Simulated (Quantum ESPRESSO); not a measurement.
# GaN/SiC(110) interfaces: a series in the in-plane cubic lattice constant, part 3 of 10

Aim: how the results for GaN/SiC(110) interfaces change with the in-plane cubic lattice constant.

Quantum ESPRESSO 7.5; plane-wave DFT, LDA, GBRV ultrasoft pseudopotentials.

So far. Step 2 (Variable-cell relaxation, 4.261 Å):  The last row is no step: it is a fresh SCF in the final cell with a new plane-wave basis, +0 meV from the row before.

### Step 5. Variable-cell relaxation, 4.261 Å

System of this step: SiC, held at a = 4.261 Å in the (110) plane. It takes space group Imm2 (No. 44, orthorhombic). The conventional cell has a = 3.013 Å, b = 3.065 Å, c = 4.261 Å, α = 90.00°, β = 90.00°, γ = 90.00°. Nearest to Si lie 4 C at 1.85 to 1.87 Å. C has 4 Si at 1.85 to 1.87 Å nearest. Farther neighbours are not listed.

m0.relax.in reads:

```
&control
  prefix = 'm0.relax'
  outdir = './out'
  pseudo_dir = './pseudo'
  nstep = 70
  forc_conv_thr = 0.0004
  calculation = 'vc-relax'
/
&system
  ibrav = 0
  nat = 4
  ntyp = 2
  ecutwfc = 48
  ecutrho = 240
  occupations = 'smearing'
  smearing = 'fd'
  degauss = 0.002
/
&electrons
  conv_thr = 1e-09
  mixing_beta = 0.4
  electron_maxstep = 120
/
&ions
/
&cell
  cell_dofree = 'z'
  press_conv_thr = 0.4
/
ATOMIC_SPECIES
  Si  28.0850  si_lda_v1.uspp.F.UPF
  C   12.0110  c_lda_v1.2.uspp.F.UPF
CELL_PARAMETERS angstrom
  4.26100000000000 0.00000000000000 0.00000000000000
  0.00000000000000 3.01298199463588 0.00000000000000
  0.00000000000000 0.00000000000000 3.06450398674415
ATOMIC_POSITIONS crystal
  Si  0.000000000000 0.000000000000 0.000000000000
  C   0.250000000000 0.500000000000 0.000000000000
  Si  0.500000000000 0.500000000000 0.500000000000
  C   0.750000000000 0.000000000000 0.500000000000
K_POINTS automatic
  3 4 4 0 0 0
```

On the command line:

```bash
$ OMP_NUM_THREADS=1 mpirun -n 4 pw.x -nk 2 -in m0.relax.in > m0.relax.out
```

The log of the run:

```text
[banner, memory and clock lines left out]
Program PWSCF v.7.5 starts

          URL

     Found identity + ( -0.5000 -0.5000 -0.5000) symmetry
     This is a supercell, fractional translations are disabled
     Message from routine setup:
     using ibrav=0 with symmetry is DISCOURAGED, use correct ibrav instead

     bravais-lattice index     =            0
     lattice parameter (alat)  =       8.0521  a.u.
     unit-cell volume          =     265.5002 (a.u.)^3
     number of atoms/cell      =            4
     number of atomic types    =            2
     number of electrons       =        16.00
     number of Kohn-Sham states=           12
     kinetic-energy cutoff     =      48.0000  Ry
     charge density cutoff     =     240.0000  Ry
     scf convergence threshold =      1.0E-09
     mixing beta               =       0.4000
     number of iterations used =            8  plain     mixing
     energy convergence thresh.=      1.0E-04
     force convergence thresh. =      4.0E-04
     press convergence thresh. =      4.0E-01
     Exchange-correlation= SLA  PZ   NOGX NOGC
                           (   1   1   0   0   0   0   0)
     nstep                     =           70

     celldm(1)=   8.052123  celldm(2)=   0.000000  celldm(3)=   0.000000
     celldm(4)=   0.000000  celldm(5)=   0.000000  celldm(6)=   0.000000

     crystal axes: (cart. coord. in units of alat)
               a(1) = (   1.000000   0.000000   0.000000 )
               a(2) = (   0.000000   0.707107   0.000000 )
               a(3) = (   0.000000   0.000000   0.719198 )

     reciprocal axes: (cart. coord. in units 2 pi/alat)
               b(1) = (  1.000000  0.000000  0.000000 )
               b(2) = (  0.000000  1.414214  0.000000 )
               b(3) = (  0.000000  0.000000  1.390437 )

     PseudoPot. # 1 for Si read from file:
     ./pseudo/si_lda_v1.uspp.F.UPF
     Pseudo is Ultrasoft + core correction, Zval =  4.0
     Generated by new atomic code, or converted to UPF format
     Using radial grid of  899 points,  6 beta functions with:
                l(1) =   0
                l(2) =   0
                l(3) =   1
                l(4) =   1
                l(5) =   2
                l(6) =   2
     Q(r) pseudized with  8 coefficients,  rinner =    0.900   0.900   0.900
                                                       0.900   0.900

     PseudoPot. # 2 for C  read from file:
     ./pseudo/c_lda_v1.2.uspp.F.UPF
     Pseudo is Ultrasoft + core correction, Zval =  4.0
     Generated by new atomic code, or converted to UPF format
     Using radial grid of  721 points,  4 beta functions with:
                l(1) =   0
                l(2) =   0
                l(3) =   1
                l(4) =   1
     Q(r) pseudized with  8 coefficients,  rinner =    1.100   1.100   1.100

     atomic species   valence    mass     pseudopotential
     Si                4.00    28.08500     Si( 1.00)
     C                 4.00    12.01100     C ( 1.00)

      4 Sym. Ops. (no inversion) found

   Cartesian axes

     site n.     atom                  positions (alat units)
         1        Si     tau(   1) = (   0.0000000   0.0000000   0.0000000  )
         2        C      tau(   2) = (   0.2500000   0.3535534   0.0000000  )
         3        Si     tau(   3) = (   0.5000000   0.3535534   0.3595992  )
         4        C      tau(   4) = (   0.7500000   0.0000000   0.3595992  )

     number of k points=    18  Fermi-Dirac smearing, width (Ry)=  0.0020
                       cart. coord. in units 2pi/alat
        k(    1) = (   0.0000000   0.0000000   0.0000000), wk =   0.0416667
        k(    2) = (   0.0000000   0.0000000   0.3476093), wk =   0.0833333
        k(    3) = (   0.0000000   0.0000000  -0.6952185), wk =   0.0416667
        k(    4) = (   0.0000000   0.3535534   0.0000000), wk =   0.0833333
        k(    5) = (   0.0000000   0.3535534   0.3476093), wk =   0.1666667
        k(    6) = (   0.0000000   0.3535534  -0.6952185), wk =   0.0833333
        k(    7) = (   0.0000000  -0.7071068   0.0000000), wk =   0.0416667
        k(    8) = (   0.0000000  -0.7071068   0.3476093), wk =   0.0833333
        k(    9) = (   0.0000000  -0.7071068  -0.6952185), wk =   0.0416667
        k(   10) = (   0.3333333   0.0000000   0.0000000), wk =   0.0833333
        k(   11) = (   0.3333333   0.0000000   0.3476093), wk =   0.1666667
        k(   12) = (   0.3333333   0.0000000  -0.6952185), wk =   0.0833333
        k(   13) = (   0.3333333   0.3535534   0.0000000), wk =   0.1666667
        k(   14) = (   0.3333333   0.3535534   0.3476093), wk =   0.3333333
        k(   15) = (   0.3333333   0.3535534  -0.6952185), wk =   0.1666667
        k(   16) = (   0.3333333  -0.7071068   0.0000000), wk =   0.0833333
        k(   17) = (   0.3333333  -0.7071068   0.3476093), wk =   0.1666667
        k(   18) = (   0.3333333  -0.7071068  -0.6952185), wk =   0.0833333

     Dense  grid:    16671 G-vectors     FFT dimensions: (  40,  30,  30)

     Smooth grid:    11947 G-vectors     FFT dimensions: (  36,  25,  25)

     Initial potential from superposition of free atoms

     starting charge      15.9987, renormalised to      16.0000
     Starting wfcs are   16 randomized atomic wfcs

     per-process dynamical memory:    18.3 Mb

     Self-consistent Calculation

     iteration #  1     ecut=    48.00 Ry     beta= 0.40
     Davidson diagonalization with overlap
     ethr =  1.00E-02,  avg # of iterations =  3.5

     total energy              =     -42.24149304 Ry
     estimated scf accuracy    <       0.96713729 Ry

     iteration #  2     ecut=    48.00 Ry     beta= 0.40
     Davidson diagonalization with overlap
     ethr =  6.04E-03,  avg # of iterations =  2.0

     total energy              =     -42.38774373 Ry
     estimated scf accuracy    <       0.03281426 Ry

     iteration #  3     ecut=    48.00 Ry     beta= 0.40
     Davidson diagonalization with overlap
     ethr =  2.05E-04,  avg # of iterations =  4.0

     total energy              =     -42.39115560 Ry
     estimated scf accuracy    <       0.00829750 Ry

     iteration #  4     ecut=    48.00 Ry     beta= 0.40
     Davidson diagonalization with overlap
     ethr =  5.19E-05,  avg # of iterations =  2.8

     total energy              =     -42.39198061 Ry
     estimated scf accuracy    <       0.00081104 Ry

     iteration #  5     ecut=    48.00 Ry     beta= 0.40
     Davidson diagonalization with overlap
     ethr =  5.07E-06,  avg # of iterations =  4.1

     total energy              =     -42.39194561 Ry
     estimated scf accuracy    <       0.00028829 Ry

[...]
starting charge      15.9987, renormalised to      16.0000
     Starting wfcs are   16 randomized atomic wfcs

     per-process dynamical memory:    31.4 Mb

     Self-consistent Calculation

     iteration #  1     ecut=    48.00 Ry     beta= 0.40
     Davidson diagonalization with overlap
     c_bands:  2 eigenvalues not converged
     c_bands:  1 eigenvalues not converged
     ethr =  1.00E-06,  avg # of iterations = 16.2

     total energy              =     -42.24229699 Ry
     estimated scf accuracy    <       0.96676411 Ry

     iteration #  2     ecut=    48.00 Ry     beta= 0.40
     Davidson diagonalization with overlap
     ethr =  6.04E-03,  avg # of iterations =  2.0

     total energy              =     -42.38837349 Ry
     estimated scf accuracy    <       0.03155884 Ry

     iteration #  3     ecut=    48.00 Ry     beta= 0.40
     Davidson diagonalization with overlap
     ethr =  1.97E-04,  avg # of iterations =  3.3

     total energy              =     -42.39159857 Ry
     estimated scf accuracy    <       0.00832441 Ry

     iteration #  4     ecut=    48.00 Ry     beta= 0.40
     Davidson diagonalization with overlap
     ethr =  5.20E-05,  avg # of iterations =  2.3

     total energy              =     -42.39226226 Ry
     estimated scf accuracy    <       0.00096175 Ry

     iteration #  5     ecut=    48.00 Ry     beta= 0.40
     Davidson diagonalization with overlap
     ethr =  6.01E-06,  avg # of iterations =  2.6

     total energy              =     -42.39220101 Ry
     estimated scf accuracy    <       0.00024634 Ry

     iteration #  6     ecut=    48.00 Ry     beta= 0.40
     Davidson diagonalization with overlap
     ethr =  1.54E-06,  avg # of iterations =  2.6

     total energy              =     -42.39226128 Ry
     estimated scf accuracy    <       0.00000313 Ry

     iteration #  7     ecut=    48.00 Ry     beta= 0.40
     Davidson diagonalization with overlap
     ethr =  1.96E-08,  avg # of iterations =  3.7

     total energy              =     -42.39226097 Ry
     estimated scf accuracy    <       0.00000490 Ry

     iteration #  8     ecut=    48.00 Ry     beta= 0.40
     Davidson diagonalization with overlap
     ethr =  1.96E-08,  avg # of iterations =  2.0

     total energy              =     -42.39226158 Ry
     estimated scf accuracy    <       0.00000015 Ry

     iteration #  9     ecut=    48.00 Ry     beta= 0.40
     Davidson diagonalization with overlap
     ethr =  9.58E-10,  avg # of iterations =  2.7

     total energy              =     -42.39226163 Ry
     estimated scf accuracy    <          2.4E-09 Ry

     iteration # 10     ecut=    48.00 Ry     beta= 0.40
     Davidson diagonalization with overlap
     ethr =  1.52E-11,  avg # of iterations =  3.3

     total energy              =     -42.39226163 Ry
     estimated scf accuracy    <          6.3E-09 Ry

     iteration # 11     ecut=    48.00 Ry     beta= 0.40
     Davidson diagonalization with overlap
     ethr =  1.52E-11,  avg # of iterations =  2.0

     total energy              =     -42.39226163 Ry
     estimated scf accuracy    <          2.0E-10 Ry

     iteration # 12     ecut=    48.00 Ry     beta= 0.40
     Davidson diagonalization with overlap
     ethr =  1.23E-12,  avg # of iterations =  2.5

     End of self-consistent calculation

          k = 0.0000 0.0000 0.0000 (  1489 PWs)   bands (ev):

    -5.8732  -0.4861   1.9318   6.2380   6.6507   9.6753   9.8569   9.9079
    10.9766  14.0467  16.4669  17.0771

          k = 0.0000 0.0000 0.3458 (  1499 PWs)   bands (ev):

    -5.0610  -0.5729   2.4543   3.9642   7.0518   7.2399   8.2573   9.7218
    12.9706  17.1324  17.3192  17.7631

          k = 0.0000 0.0000-0.6915 (  1492 PWs)   bands (ev):

    -2.7973  -2.7973   3.8276   3.8276   5.3417   5.3417   8.6559   8.6559
    15.4458  15.4458  19.0895  19.0895

          k = 0.0000 0.3536 0.0000 (  1493 PWs)   bands (ev):

    -5.0196  -0.4426   2.5023   4.0729   6.8759   7.2069   8.3698   9.5221
    12.5864  17.0163  17.2709  17.8332

          k = 0.0000 0.3536 0.3458 (  1484 PWs)   bands (ev):

    -4.2206  -0.2699   2.7161   4.5840   4.9222   6.4880   7.8300   7.8631
    13.9163  14.9410  16.2690  19.1727

          k = 0.0000 0.3536-0.6915 (  1490 PWs)   bands (ev):

    -2.0273  -2.0273   3.6215   3.6215   5.8779   5.8779   6.5580   6.5580
    13.5134  13.5134  16.4420  16.4420

          k = 0.0000-0.7071 0.0000 (  1524 PWs)   bands (ev):

    -2.6420  -2.6420   3.8565   3.8565   5.4289   5.4289   8.4108   8.4108
    15.1273  15.1273  18.6453  18.6453

          k = 0.0000-0.7071 0.3458 (  1490 PWs)   bands (ev):

    -1.9169  -1.9169   3.5380   3.5380   5.9207   5.9207   6.5652   6.5652
    13.3810  13.3810  16.3265  16.3265

          k = 0.0000-0.7071-0.6915 (  1488 PWs)   bands (ev):

    -0.5759  -0.5759   1.7903   1.7903   6.5580   6.5580   6.5734   6.5734
    11.1092  11.1092  14.2152  14.2152

          k = 0.3333 0.0000 0.0000 (  1496 PWs)   bands (ev):

    -5.1143  -2.9375   4.8472   6.8549   7.2473   8.1135   8.4655   8.7856
    12.3592  14.9829  15.4329  17.5129

          k = 0.3333 0.0000 0.3458 (  1513 PWs)   bands (ev):

    -4.3312  -2.3184   2.7449   4.6913   6.7066   7.7558   8.9775   9.2182
    14.1292  16.2304  17.5745  17.7969

          k = 0.3333 0.0000-0.6915 (  1506 PWs)   bands (ev):

    -2.3603  -2.3603   1.4784   1.4784   8.1479   8.1479   8.7608   8.7608
    15.9608  15.9608  17.0672  17.0672

          k = 0.3333 0.3536 0.0000 (  1508 PWs)   bands (ev):

    -4.2883  -2.2613   2.9613   4.9103   6.6742   7.4144   8.7101   9.1661
    13.7871  15.8567  17.7785  18.0387

          k = 0.3333 0.3536 0.3458 (  1503 PWs)   bands (ev):

    -3.5209  -1.6612   3.0759   4.5250   4.7503   6.3152   7.6929   8.7089
    14.8439  15.8898  18.0037  18.2445

          k = 0.3333 0.3536-0.6915 (  1490 PWs)   bands (ev):

    -1.6331  -1.6331   2.1587   2.1587   5.8534   5.8534   7.5946   7.5946
    14.0848  14.0848  18.4401  18.4401

          k = 0.3333-0.7071 0.0000 (  1500 PWs)   bands (ev):

    -2.2002  -2.2002   1.5585   1.5585   8.1130   8.1130   8.5232   8.5232
    15.6051  15.6051  16.9323  16.9323

          k = 0.3333-0.7071 0.3458 (  1498 PWs)   bands (ev):

    -1.5208  -1.5208   2.1814   2.1814   5.7827   5.7827   7.5134   7.5134
    14.0293  14.0293  18.3501  18.3501

          k = 0.3333-0.7071-0.6915 (  1484 PWs)   bands (ev):

    -0.3712  -0.3712   2.3601   2.3601   5.1110   5.1110   5.2464   5.2464
    13.8790  13.8790  17.1316  17.1316

     the Fermi energy is    10.4483 ev

!    total energy              =     -42.39226163 Ry
     estimated scf accuracy    <          9.8E-12 Ry
     smearing contrib. (-TS)   =      -0.00000000 Ry
     internal energy E=F+TS    =     -42.39226163 Ry

     The total energy is F=E-TS. E is the sum of the following terms:
     one-electron contribution =      11.88581134 Ry
     hartree contribution      =       4.57927029 Ry
     xc contribution           =     -16.35773838 Ry
     ewald contribution        =     -42.49960488 Ry

     convergence has been achieved in  12 iterations

     Forces acting on atoms (cartesian axes, Ry/au):

     atom    1 type  1   force =     0.00004514    0.00000000    0.00000000
     atom    2 type  2   force =    -0.00004526    0.00000000    0.00000000
     atom    3 type  1   force =     0.00004529    0.00000000    0.00000000
     atom    4 type  2   force =    -0.00004517    0.00000000    0.00000000

     Total force =     0.000090     Total SCF correction =     0.000000

     Computing stress (Cartesian axis) and pressure

          total   stress  (Ry/bohr**3)                   (kbar)     P=       61.49
   0.00046131   0.00000000   0.00000000           67.86        0.00        0.00
   0.00000000   0.00079040   0.00000000            0.00      116.27        0.00
   0.00000000   0.00000000   0.00000226            0.00        0.00        0.33

     XML data file, charge density, pseudopotentials, collected wavefunctions

                                        0.00s GPU  (    1311 calls)
```

Elapsed: 12 s, on 4 MPI ranks of Intel Xeon at 2.70GHz, shared host; peak memory 0.3 GiB; 46 s of CPU time.

Relaxation path:

| step | energy less that of the first step (eV) | largest force (eV/Å) | volume (Å³) |
| --- | --- | --- | --- |
| 1 | 0.0000 | 0.1699 | 39.34 |
| 2 | -0.0030 | 0.0599 | 39.50 |
| 3 | -0.0033 | 0.0012 | 39.55 |
| 4 | -0.0034 | 0.0012 | 39.55 |

| cell as run | before | after | change |
| --- | --- | --- | --- |
| a (Å) | 4.261 | 4.261 | +0.0 % |
| b (Å) | 3.013 | 3.013 | +0.0 % |
| c (Å) | 3.065 | 3.081 | +0.5 % |
| volume (Å³/atom) | 9.84 | 9.89 | +0.5 % |

Final coordinates:

```xyz
4
Lattice="4.2610 0.0000 0.0000 0.0000 3.0130 0.0000 0.0000 0.0000 3.0808" Properties=species:S:1:pos:R:3 pbc="T T T"
Si   -0.0053    0.0000    0.0000
C     1.0705    1.5065    0.0000
Si    2.1252    1.5065    1.5404
C     3.2010    0.0000    1.5404
```

 The last row is no step: it is a fresh SCF in the final cell with a new plane-wave basis, -0 meV from the row before.

This step gave:

- free energy: -576.7761 eV
- Fermi energy: 10.45 eV

(Part 3 of 10 ends here.)

[Logs are printed without paths, hosts, clocks, repeated set-up lines and the standing remarks that a program may print on its own settings, such as how far it seeks lower states.]

[Hosts, paths, dates, database ids (printed as entryN), source tags and the programs' standing remarks are cut or masked in the printed files.]

[Maps of the electrostatic potential energy from the unnamed code leave out the sawtooth potential of an applied field or a dipole correction, so their vacuum need not be flat; planar profiles and work functions include it.]
